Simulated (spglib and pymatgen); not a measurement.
A powder of GdTlTe$_{2}$ is trigonal.

Simulated powder pattern, Cu Kα, λ = 1.54184 Å (kinematic, ideal powder, no thermal factors, no anomalous dispersion; the 18 strongest lines at most, above 1 %, up to 2θ = 90°):

| 2θ (°) | I/Imax (%) |
|---|---|
| 21.87 | 2.7 |
| 24.01 | 4.6 |
| 27.19 | 100 |
| 29.37 | 4.3 |
| 37.48 | 39 |
| 40.15 | 37 |
| 44.59 | 6.7 |
| 49.16 | 20 |
| 52.95 | 3.6 |
| 56.09 | 12 |
| 61.54 | 15 |
| 65.27 | 17 |
| 65.81 | 4.9 |
| 71.19 | 12 |
| 72.95 | 6.4 |
| 79.97 | 2.9 |
| 86.70 | 4.2 |
| 89.69 | 5.8 |

Question: What lattice and cell parameters give these lines?

Answer: Centring R, a = 4.4924 Å, b = 4.4924 Å, c = 24.3860 Å, α = 90.00°, β = 90.00°, γ = 120.00°. Lines: 21.87° (0006), 24.01° (0 1 -1 2), 27.19° (1 0 -1 4), 29.37° (0 1 -1 5), 37.48° (0 1 -1 8), 40.15° (1 1 -2 0), 44.59° (0 0 0 12), 49.16° (0 2 -2 4), 52.95° (1 1 -2 9), 56.09° (2 0 -2 8), 61.54° (1 1 -2 12), 65.27° (2 1 -3 4), 65.81° (1 0 -1 16), 71.19° (1 2 -3 8), 72.95° (3 0 -3 0), 79.97° (0 2 -2 16), 86.70° (2 2 -4 0), 89.69° (3 0 -3 12)+(0 3 -3 12). The structure behind the pattern has space group R-3m, hexagonal axes (No. 166); the lines alone need not fix it.

Coordinates from mp-1065609 of the Materials Project (computed, not measured). Analysis: spglib and pymatgen, 0.01 Å.
